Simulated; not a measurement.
Related cells compared by their size of the site moment on Mn.

Cell A: a supercell of 80 sites of Al2O3 (corundum, R-3c) with Mn on an Al site (6 O at 1.90–2.15 Å), k-point mesh 3×3×3.
```
CELL_PARAMETERS angstrom
     10.36226    -0.00087    -0.00059
      5.89985     8.51870    -0.00059
      5.89985     3.09025     7.93843
ATOMIC_POSITIONS crystal
  Al 0.07328 0.07447 0.07419
  Mn 0.42691 0.42611 0.42703
  Al 0.17608 0.17571 0.17623
  Al 0.31942 0.32488 0.32695
  O  0.47070 0.27835 0.12721
  O  0.02790 0.22177 0.37472
  O  0.12405 0.47309 0.27701
  O  0.37487 0.02821 0.22210
  O  0.27694 0.12404 0.47247
  O  0.22208 0.37486 0.02837
  Al 0.07294 0.07394 0.57390
  Al 0.42606 0.42597 0.92718
  Al 0.17291 0.17444 0.67835
  Al 0.32186 0.32425 0.82719
  O  0.47120 0.27270 0.63329
  O  0.02642 0.22150 0.87624
  O  0.12503 0.47152 0.77743
  O  0.37381 0.02835 0.72239
  O  0.27803 0.12451 0.97286
  O  0.20587 0.37493 0.53071
  Al 0.07452 0.57429 0.07383
  Al 0.42534 0.92599 0.42698
  Al 0.17409 0.67784 0.17595
  Al 0.32528 0.82547 0.32228
  O  0.47204 0.77839 0.12461
  O  0.02733 0.72268 0.37509
  O  0.12506 0.97177 0.27834
  O  0.37475 0.52953 0.21855
  O  0.27507 0.62800 0.47279
  O  0.22107 0.87566 0.02835
  Al 0.07145 0.57230 0.57486
  Al 0.42533 0.92611 0.92678
  Al 0.17483 0.67644 0.67719
  Al 0.32357 0.82406 0.82434
  O  0.47111 0.77811 0.62544
  O  0.02820 0.72226 0.87519
  O  0.12425 0.97160 0.77882
  O  0.37418 0.52802 0.72214
  O  0.27751 0.62549 0.97186
  O  0.22161 0.87482 0.52831
  Al 0.57357 0.07396 0.07491
  Al 0.92529 0.42687 0.42618
  Al 0.67557 0.17707 0.17548
  Al 0.82641 0.32385 0.32242
  O  0.97394 0.27760 0.12380
  O  0.52658 0.22098 0.37809
  O  0.64042 0.47584 0.26304
  O  0.87384 0.02909 0.22275
  O  0.77716 0.12581 0.47215
  O  0.72120 0.37533 0.02822
  Al 0.57384 0.07204 0.57708
  Al 0.92557 0.42645 0.92606
  Al 0.67617 0.17644 0.67711
  Al 0.82270 0.32430 0.82412
  O  0.96747 0.27605 0.62684
  O  0.52823 0.22204 0.87646
  O  0.62378 0.47229 0.77849
  O  0.87466 0.02735 0.72219
  O  0.77701 0.12521 0.97293
  O  0.72062 0.37585 0.52725
  Al 0.57583 0.57493 0.07299
  Al 0.92591 0.92655 0.42614
  Al 0.67942 0.67548 0.17438
  Al 0.82305 0.82449 0.32469
  O  0.97132 0.77958 0.12518
  O  0.52809 0.72199 0.37454
  O  0.62392 0.97275 0.27939
  O  0.87758 0.52905 0.22151
  O  0.77718 0.62545 0.47247
  O  0.72204 0.87550 0.02838
  Al 0.57303 0.57411 0.57397
  Al 0.92528 0.92619 0.92680
  Al 0.67485 0.67623 0.67664
  Al 0.82442 0.82471 0.82245
  O  0.97219 0.77824 0.62427
  O  0.52726 0.72240 0.87516
  O  0.62481 0.97136 0.77882
  O  0.87267 0.52814 0.72296
  O  0.78066 0.62787 0.96605
  O  0.72127 0.87501 0.52883
```

Cell B: a supercell of 80 sites of Al2O3 (corundum, R-3c) with Mn off the lattice sites (6 O at 2.14–2.17 Å and 2 Al at 2.19 Å); partly filled levels (a metallic host or states in the gap) with PBE; an odd number of electrons, k-point mesh 3×3×3.
```
CELL_PARAMETERS angstrom
     10.36226    -0.00087    -0.00059
      5.89985     8.51870    -0.00059
      5.89985     3.09025     7.93843
ATOMIC_POSITIONS crystal
  Al 0.08270 0.08669 0.08074
  Al 0.42595 0.42607 0.42607
  Al 0.18003 0.17963 0.18078
  Al 0.32430 0.32312 0.32480
  O  0.46808 0.28019 0.12657
  O  0.02776 0.22195 0.37678
  O  0.12703 0.46623 0.28111
  O  0.37617 0.02778 0.22238
  O  0.28048 0.12601 0.46841
  O  0.22290 0.37518 0.02800
  Al 0.07625 0.07355 0.57276
  Al 0.42672 0.42663 0.92572
  Al 0.17960 0.17733 0.67236
  Al 0.32452 0.32563 0.82252
  O  0.47123 0.27854 0.62515
  O  0.03158 0.24118 0.86000
  O  0.12573 0.47468 0.77660
  O  0.37535 0.02763 0.72330
  O  0.28186 0.12470 0.97282
  O  0.22271 0.37661 0.52598
  Al 0.07418 0.57001 0.07702
  Al 0.42686 0.92583 0.42618
  Al 0.17801 0.66922 0.17955
  Al 0.32512 0.82309 0.32409
  O  0.47337 0.77718 0.12556
  O  0.02793 0.72312 0.37436
  O  0.12444 0.97430 0.28040
  O  0.37683 0.52537 0.22266
  O  0.27839 0.62550 0.47067
  O  0.23697 0.85991 0.03215
  Al 0.07418 0.57423 0.57228
  Al 0.42774 0.92355 0.92613
  Al 0.17737 0.67559 0.67428
  Al 0.32912 0.81950 0.82276
  O  0.47385 0.77762 0.62327
  O  0.02680 0.71722 0.87587
  O  0.13884 0.96800 0.76252
  O  0.37496 0.52877 0.72144
  O  0.27732 0.62380 0.97226
  O  0.22276 0.87444 0.52614
  Al 0.57221 0.07647 0.07390
  Al 0.92578 0.42579 0.42774
  Al 0.67086 0.18051 0.17726
  Al 0.82258 0.32443 0.32575
  O  0.97315 0.28281 0.12416
  O  0.52612 0.22239 0.37675
  O  0.62500 0.47125 0.27859
  O  0.86115 0.03202 0.23747
  O  0.77719 0.12557 0.47388
  O  0.72263 0.37622 0.02777
  Al 0.57310 0.07419 0.57384
  Al 0.92578 0.43002 0.92300
  Al 0.67484 0.17692 0.67594
  Al 0.82195 0.33079 0.82048
  O  0.97202 0.27690 0.62567
  O  0.52658 0.22284 0.87447
  O  0.62313 0.47465 0.77736
  O  0.87551 0.02572 0.71964
  O  0.76300 0.14009 0.96789
  O  0.72156 0.37452 0.52936
  Al 0.57324 0.57338 0.07430
  Al 0.92371 0.92647 0.42727
  Al 0.67543 0.67439 0.17751
  Al 0.82036 0.82269 0.32767
  O  0.96836 0.75885 0.14002
  O  0.52873 0.72148 0.37487
  O  0.62461 0.97239 0.27673
  O  0.87422 0.52534 0.22343
  O  0.77725 0.62341 0.47405
  O  0.71808 0.87533 0.02721
  Al 0.57401 0.57395 0.57395
  Al 0.91722 0.91334 0.91931
  Al 0.67566 0.67690 0.67522
  Al 0.81992 0.82039 0.81924
  O  0.97219 0.77807 0.62325
  O  0.53187 0.71983 0.87345
  O  0.62378 0.97224 0.77765
  O  0.87292 0.53380 0.71891
  O  0.77705 0.62484 0.97203
  O  0.71948 0.87402 0.53161
  Mn 0.00005 0.99999 0.99995
```

All numbers come from an electronic-structure code, plane waves with PAW, the program's default PAW set, cutoff 420 eV, 500 eV for r2SCAN. The structures are at rest with PBE, within the held lattices; other levels are single points on them. Neutral cells; Fermi-Dirac smearing of at most 0.05 eV in the solids, energies taken to zero width. The lattices are those relaxed with PBE, so at other levels the solids can be strained, which adds to the spread. Larger cells are relaxed from a start prepared with the learned potential CHGNet, on a coarser mesh till forces fall under 0.03 eV/Å, which some starts already meet. Cells are local rest points, mostly with their start's symmetry. No Hubbard U is applied. Spin states are those reached from the starting moments, not proven ground states. Values are for these cell sizes. A dispersion term ran beside these levels; it doesn't touch the electrons. Spin density integrated in a sphere around each atom; mean over the atoms, with the range where they differ.

Question: Predict the size of the site moment on Mn (μB) of each cell with PBE.

Answer: 
```
system   PBE
------  ----
A       3.15
B       0.77
```

With PBE the value of A exceeds that of B by 2.38 μB.

Question: Does the picture change with the functional?

Answer: 
| cell | r2SCAN |
|---|---|
| A | 3.26 |
| B | 0.83 |

With r2SCAN the value of A exceeds that of B by 2.43 μB.
